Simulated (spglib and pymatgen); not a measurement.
## Er$_{5}$CoBi$_{2}$ in Pnma

Space group Pnma (No. 62); a = 12.272 Å, b = 8.716 Å, c = 7.964 Å, α = 90.00°, β = 90.00°, γ = 90.00°

```
atom  site  symmetry       x       y       z
----  ----  --------  ------  ------  ------
Er      4c       .m.  0.1984  0.2500  0.1539
Er      4c       .m.  0.1865  0.7500  0.1157
Er      4c       .m.  0.4976  0.2500  0.0548
Er      8d         1  0.0634  0.0373  0.8270
Co      4c       .m.  0.4923  0.2500  0.4355
Bi      8d         1  0.1730  0.5094  0.4315
```

Task: Decompose the zone-centre vibrations into irreducible representations and say which are IR or Raman active.

Result: Point group mmm, 32 atoms in the primitive cell, 96 modes. Γ = 14Ag + 10B1g + 14B2g + 10B3g + 10Au + 14B1u + 10B2u + 14B3u. Acoustic: B1u + B2u + B3u. IR active: 13B1u + 9B2u + 13B3u. Raman active: 14Ag + 10B1g + 14B2g + 10B3g. Silent: 10Au. (Labels as in phonopy's character tables, standard setting.)

The structure is the DFT-relaxed one (GGA, GGA+U or r2SCAN) of Materials Project entry mp-1213426. By spglib and pymatgen, symprec 0.01 Å.
